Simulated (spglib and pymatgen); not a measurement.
## DyCdCu in P-62m

Space group P-62m (No. 189); a = b = 7.4036 Å, c = 3.8806 Å, α = β = 90.00°, γ = 120.00°

```tsv
atom	site	symmetry	x	y	z
Dy	3g	m2m	0.5876	0.5876	0.5000
Cd	3f	m2m	0.2501	0.2501	0.0000
Cu	2c	-6..	0.3333	0.6667	0.0000
Cu	1b	-62m	0.0000	0.0000	0.5000
```

Question: Expand the sites to the full conventional cell.

Answer: 9 atoms, in fractional coordinates:

| atom | x | y | z |
|---|---|---|---|
| Dy | 0.0000 | 0.4124 | 0.5000 |
| Dy | 0.4124 | 0.0000 | 0.5000 |
| Dy | 0.5876 | 0.5876 | 0.5000 |
| Cd | 0.0000 | 0.7500 | 0.0000 |
| Cd | 0.2500 | 0.2500 | 0.0000 |
| Cd | 0.7500 | 0.0000 | 0.0000 |
| Cu | 0.3333 | 0.6667 | 0.0000 |
| Cu | 0.6667 | 0.3333 | 0.0000 |
| Cu | 0.0000 | 0.0000 | 0.5000 |

Structure: Materials Project mp-1078853, relaxed with DFT. By spglib and pymatgen, symprec 0.01 Å.
